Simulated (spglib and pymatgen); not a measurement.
## TiZn(SO$_{4}$)$_{3}$: a form to analyse

Space group R3c, hexagonal axes (No. 161); a = b = 8.6231 Å, c = 22.3040 Å, α = β = 90.00°, γ = 120.00°

```tsv
atom	site	symmetry	x	y	z
Ti	6a	3.	0.0000	0.0000	0.1431
Zn	6a	3.	0.0000	0.0000	0.3539
S	18b	1	0.2889	0.0007	0.2506
O	18b	1	0.2105	0.0288	0.3043
O	18b	1	0.0350	0.2054	0.1964
O	18b	1	0.1826	0.1991	0.4074
O	18b	1	0.1968	0.1647	0.0923
```

Q: List the spots of the zero-order Laue zone for the beam along [001].

A: one of each Friedel pair, out to 0.46 1/Å (kinematic intensities, thin crystal, no double diffraction; above 0.5 % of the strongest):

```
hkl     g (1/Å)  d (Å)  I (%)
------  -------  -----  -----
2 -1 0    0.232  4.312     29
110       0.232  4.312     29
1 -2 0    0.232  4.312     29
300       0.402  2.489    100
3 -3 0    0.402  2.489    100
030       0.402  2.489    100
4 -2 0    0.464  2.156     13
220       0.464  2.156     13
2 -4 0    0.464  2.156     13
```

Coordinates from mp-2713749 of the Materials Project (computed, not measured). By spglib and pymatgen, symprec 0.01 Å.
